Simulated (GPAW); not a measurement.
GPAW run on PbTe (I4mm, 2 atoms in the cell): self-consistent single point.

Method: PBE, GPAW PAW datasets PBE (gpaw-data 1.0.1) (plane waves; GPAW).

```xyz
2
Lattice="0.0000 3.2203 3.2203 3.2203 0.0000 3.2203 3.2203 3.2203 0.0000" Properties=species:S:1:pos:R:3 pbc="T T T"
Te     3.2203     3.2203     3.2703
Pb     0.0000     0.0000     0.0000
```

Reference input (self-consistent single point, DFT PBE, plane waves, GPAW PAW datasets PBE (gpaw-data 1.0.1)): mode = pw; ecut = 600 eV; xc = PBE; kpts = 3 3 3; mesh shift (steps) = 0 0 0; occupations.name = fermi-dirac; occupations.width = 0.05 eV; nbands = -8; convergence.density = 1e-05 e/electron; convergence.energy = 1e-05 eV/electron; convergence.bands = -6; symmetry.symmorphic = false. This run's input differs from it in these lines:

```diff
@@ -14,3 +14,3 @@
             xc='PBE',
-            kpts=(3, 3, 3),
+            kpts=(7, 7, 7),
             occupations={'name': 'fermi-dirac', 'width': 0.05},
```

Output, abridged:

```
     iter     time        total  log10-change:
                         energy   eigst   dens
iter:   1 --:--:--    -7.885398   +0.25
iter:   2 --:--:--    -7.870515   -0.21  -1.36
iter:   3 --:--:--    -7.791910   -1.47  -1.40
iter:   4 --:--:--    -7.804029   -2.12  -1.67
iter:   5 --:--:--    -7.792003   -3.16  -1.87
iter:   6 --:--:--    -7.792321   -4.24  -2.60
iter:   7 --:--:--    -7.792310   -4.72  -2.79
iter:   8 --:--:--    -7.792254c  -5.18  -2.96
iter:   9 --:--:--    -7.792252c  -6.09  -3.27
iter:  10 --:--:--    -7.792250c  -6.91  -3.72
iter:  11 --:--:--    -7.792254c  -5.81  -3.83
iter:  12 --:--:--    -7.792254c  -6.97  -3.92
iter:  13 --:--:--    -7.792254c  -7.64c -3.88
iter:  14 --:--:--    -7.792249c  -6.40  -3.89
iter:  15 --:--:--    -7.792250c  -6.93  -3.87
iter:  16 --:--:--    -7.792250c  -8.09c -4.26
iter:  17 --:--:--    -7.792251c  -8.36c -4.30
iter:  18 --:--:--    -7.792251c  -8.87c -4.71
iter:  19 --:--:--    -7.792251c  -9.50c -4.70
iter:  20 --:--:--    -7.792251c  -8.53c -4.74
iter:  21 --:--:--    -7.792251c  -8.80c -4.83
iter:  22 --:--:--    -7.792251c  -9.72c -5.49c
Converged after 22 iterations.

Dipole moment: (-0.000000, -0.000000, 0.051108) |e|*Ang

Energy contributions relative to reference atoms: (reference = -752065.146798)

Kinetic:        +20.698673
Potential:      -20.829216
External:        +0.000000
XC:              -7.802880
Entropy (-ST):   -0.000003
Local:           +0.141173
SIC:             +0.000000
--------------------------
Free energy:     -7.792252
Extrapolated:    -7.792251

Showing only first 2 kpts
 Kpt  Band  Eigenvalues  Occupancy
  0     8      4.39466    2.00000
  0     9      4.39466    2.00000
  0    10      9.84606    0.00000
  0    11      9.84606    0.00000

  1     8      4.06050    2.00000
  1     9      5.37186    2.00000
  1    10      7.72679    0.00000
  1    11      9.89902    0.00000

Fermi level: 6.20282

Gap: 0.975 eV
Transition (v -> c):
  (s=0, k=39, n=9, [0.43, 0.43, 0.43]) -> (s=0, k=39, n=10, [0.43, 0.43, 0.43])
No difference between direct/indirect transitions
Energy (eV): -7.792251

Forces in eV/Ang:
  0 Te    0.00000    0.00000   -0.03077
  1 Pb    0.00000    0.00000    0.02973

Stress tensor:
    -0.014360     0.000000     0.000000
     0.000000    -0.014360     0.000000
     0.000000     0.000000    -0.014967
Stress (GPa, Voigt): [-2.3007 -2.3007 -2.398   0.      0.      0.    ]
```

The run converged in 22 iterations. GPAW prints stress with tension positive. Against the reference run the free energy rises by 25.2 meV/atom, the pressure hardly changes (2.29 to 2.33 GPa), the largest force goes from 0.003 to 0.031 eV/Å and the gap on the mesh goes from 1.823 to 0.975 eV.

The starting cell has typed, rounded lattice constants, without a prior relaxation at this level. Its lattice was rescaled by up to half a per cent. One atom was moved a little off its site on purpose. Spin-orbit coupling is off. Another mesh or the band path of this cell gives a smaller gap, so this value is not converged in the mesh.

Cost on one core of a shared machine: roughly 60 s.
